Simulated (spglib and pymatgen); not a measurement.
This cell was written in a non-standard basis with a shifted origin.

```xyz
24
Lattice="0.0000 0.0000 6.5396 -3.2340 -5.5165 6.5396 0.0000 -11.0329 -6.5396" Properties=species:S:1:pos:R:3 pbc="T T T"
Al    -0.9793   -12.6630    -0.7910
Al    -2.5963   -15.4213     2.4788
Al    -0.9793   -12.6630    -4.0608
Al    -2.5963   -15.4213    -0.7910
Al    -0.9793    -7.1465    -0.7910
Al    -0.9793    -7.1465     2.4788
H     -1.2569    -7.5466     0.8439
H     -1.3624    -3.2591     5.4193
H     -0.5962    -8.7756    -1.1203
H     -0.5962   -11.0340    -0.4616
H     -1.2569   -12.2630    -2.4259
H     -0.7017    -2.0301     7.3835
H     -0.5962    -8.7756     2.8082
H     -0.5962   -11.0340    -4.3901
H     -2.5963   -14.9373     0.8439
H     -1.3624    -5.5175     6.0780
H     -1.3624    -5.5175     2.1495
H     -2.5963   -12.2699     2.1109
H     -2.5963    -7.5396     9.3864
H     -2.5963    -7.5396     5.3807
H     -0.7017    -6.7465     4.1137
H     -2.5963   -12.2699     6.1166
H     -2.5963    -4.8722    10.6534
H     -1.3624    -3.2591     2.8082
```

Question: What is the symmetry of this crystal? Give space group, standard cell and sites.

Answer: Orthorhombic, point group mmm, Pearson symbol oS48; the primitive cell holds 24 atoms. Sites, in one of the equivalent choices of origin:

Space group Cmcm (No. 63); a = 6.4679 Å, b = 11.0329 Å, c = 6.5396 Å, α = β = γ = 90.00°

```json
[
 {"atom": "Al", "site": "8d", "symmetry": "-1", "x": "0.2500", "y": "0.2500", "z": "0.0000"},
 {"atom": "Al", "site": "4b", "symmetry": "2/m..", "x": "0.0000", "y": "0.5000", "z": "0.0000"},
 {"atom": "H", "site": "16h", "symmetry": "1", "x": "0.3092", "y": "0.1024", "z": "0.0504"},
 {"atom": "H", "site": "8f", "symmetry": "m..", "x": "0.0000", "y": "0.2144", "z": "0.0563"},
 {"atom": "H", "site": "4c", "symmetry": "m2m", "x": "0.0000", "y": "0.4561", "z": "0.2500"},
 {"atom": "H", "site": "8g", "symmetry": "..m", "x": "0.2929", "y": "0.2863", "z": "0.2500"}
]
```

The structure is the DFT-relaxed one (GGA, GGA+U or r2SCAN) of Materials Project entry mp-1183246. By spglib and pymatgen, symprec 0.01 Å.
